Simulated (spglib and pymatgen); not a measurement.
Space group P6₃/mmc (No. 194); a = 2.6917 Å, b = 2.6917 Å, c = 8.7981 Å, α = 90.00°, β = 90.00°, γ = 120.00°

```
atom  site  symmetry       x       y       z
----  ----  --------  ------  ------  ------
Rh      2a      -3m.  0.0000  0.0000  0.0000
Rh      2c      -6m2  0.3333  0.6667  0.2500
```

### Question
List all atoms of the conventional cell.

### Answer
4 atoms, in fractional coordinates:

| atom | x | y | z |
|---|---|---|---|
| Rh | 0.0000 | 0.0000 | 0.0000 |
| Rh | 0.0000 | 0.0000 | 0.5000 |
| Rh | 0.3333 | 0.6667 | 0.2500 |
| Rh | 0.6667 | 0.3333 | 0.7500 |

Structure: Materials Project mp-1186916, relaxed with DFT. Analysis: spglib and pymatgen, 0.01 Å.
